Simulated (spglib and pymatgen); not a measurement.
# AlPd: a form to analyse

```cif
data_Al39Pd39
_chemical_formula_sum 'Al39 Pd39'
_space_group_name_H-M_alt 'R-3 :H'
_space_group_IT_number 148
_space_group_name_Hall '-R 3'
_cell_length_a 15.63498
_cell_length_b 15.63498
_cell_length_c 5.28131
_cell_angle_alpha 90.000
_cell_angle_beta 90.000
_cell_angle_gamma 120.000
loop_
_atom_site_label
_atom_site_type_symbol
_atom_site_symmetry_multiplicity
_atom_site_Wyckoff_symbol
_atom_site_fract_x
_atom_site_fract_y
_atom_site_fract_z
_atom_site_occupancy
Al1 Al 18 f 0.17987 0.11103 0.16632 1
Al2 Al 18 f 0.42963 0.01410 0.16815 1
Al3 Al 3 b 0.00000 0.00000 0.50000 1
Pd1 Pd 18 f 0.06809 0.17837 0.33507 1
Pd2 Pd 18 f 0.09661 0.34654 0.00174 1
Pd3 Pd 3 a 0.00000 0.00000 0.00000 1
```

Compute the powder pattern for Cu Kα1 radiation (λ = 1.54056 Å).

Simulated powder pattern, Cu Kα1, λ = 1.54056 Å (kinematic, ideal powder, no thermal factors, no anomalous dispersion; the 30 strongest lines at most, above 1 %, up to 2θ = 90°):

```tsv
2θ (°)	d (Å)	I/Imax (%)	hkl
24.20	3.675	30	(3 -1 -2 1)+(2 1 -3 1)
29.15	3.061	61	(1 3 -4 1)+(4 -3 -1 1)
30.22	2.955	3.8	(4 1 -5 0)+(1 4 -5 0)
31.36	2.850	4.0	(4 0 -4 1)
33.44	2.678	4.1	(3 2 -5 1)+(5 -2 -3 1)
38.32	2.347	24	(1 2 -3 2)+(3 -2 -1 2)
39.08	2.303	12	(6 -4 -2 1)+(2 4 -6 1)
40.82	2.209	10	(5 1 -6 1)+(6 -1 -5 1)
41.62	2.168	100	(2 5 -7 0)+(5 2 -7 0)
41.78	2.160	61	(4 -1 -3 2)+(3 1 -4 2)
43.43	2.082	4.8	(0 4 -4 2)
45.02	2.012	4.9	(5 -3 -2 2)+(2 3 -5 2)
49.56	1.838	16	(4 2 -6 2)+(6 -2 -4 2)
51.01	1.789	14	(6 -5 -1 2)+(1 5 -6 2)
51.90	1.760	7.0	(0003)
60.99	1.518	7.2	(8 1 -9 1)+(9 -1 -8 1)
62.25	1.490	6.7	(10 -6 -4 1)+(4 6 -10 1)
68.61	1.367	15	(7 -2 -5 3)+(2 5 -7 3)
69.06	1.359	13	(9 -8 -1 2)+(1 8 -9 2)
70.25	1.339	13	(6 4 -10 2)+(10 -4 -6 2)
70.75	1.330	6.6	(3 8 -11 1)+(11 -8 -3 1)
74.10	1.278	3.3	(3 -1 -2 4)+(2 1 -3 4)
75.95	1.252	9.8	(9 3 -12 0)+(3 9 -12 0)
76.40	1.246	9.3	(1 3 -4 4)+(4 -3 -1 4)
78.35	1.219	14	(11 -3 -8 2)
82.06	1.173	3.5	(6 -4 -2 4)+(2 4 -6 4)
83.19	1.160	3.3	(5 1 -6 4)+(6 -1 -5 4)
86.10	1.128	3.1	(12 0 -12 0)
87.22	1.117	4.2	(7 7 -14 0)+(2 11 -13 0)
89.55	1.094	3.2	(6 7 -13 2)+(13 -7 -6 2)
```

Coordinates from mp-669546 of the Materials Project (computed, not measured). Worked out with spglib and pymatgen to 0.01 Å.
